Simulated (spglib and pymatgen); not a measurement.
# Hf2Ni2Sn in P4₂/mnm

```cif
data_Hf8Ni8Sn4
_chemical_formula_sum 'Hf8 Ni8 Sn4'
_space_group_name_H-M_alt 'P42/mnm'
_space_group_IT_number 136
_space_group_name_Hall '-P 4n 2n'
_cell_length_a 7.06883
_cell_length_b 7.06883
_cell_length_c 6.78695
_cell_angle_alpha 90.000
_cell_angle_beta 90.000
_cell_angle_gamma 90.000
loop_
_atom_site_label
_atom_site_type_symbol
_atom_site_symmetry_multiplicity
_atom_site_Wyckoff_symbol
_atom_site_fract_x
_atom_site_fract_y
_atom_site_fract_z
_atom_site_occupancy
Hf1 Hf 4 f 0.18086 0.18086 0.00000 1
Hf2 Hf 4 g 0.15232 0.15232 0.50000 1
Ni1 Ni 8 j 0.37374 0.37374 0.28440 1
Sn1 Sn 4 d 0.00000 0.50000 0.25000 1
```

**Question.** What layers does a cut along (110) meet, and what is the surface unit cell?

**Answer.** Surface mesh 6.787 Å × 9.997 Å, angle 90.0°, area 67.85 Å². The stacking repeats (up to a lateral shift) every 4.998 Å. Layers (atoms within 0.1 Å grouped), per mesh:

| layer | height (Å) | atoms | gap to next (Å) |
|---|---|---|---|
| 1 | 0.00 | Ni2 | 0.26 |
| 2 | 0.26 | Hf | 0.29 |
| 3 | 0.55 | Hf | 0.69 |
| 4 | 1.24 | Sn4 | 0.69 |
| 5 | 1.93 | Hf | 0.29 |
| 6 | 2.21 | Hf | 0.26 |
| 7 | 2.47 | Ni2 | 1.26 |
| 8 | 3.74 | Hf4 Ni4 | 1.26 |

Coordinates from mp-510041 of the Materials Project (computed, not measured). (spglib and pymatgen; tolerance 0.01 Å.)
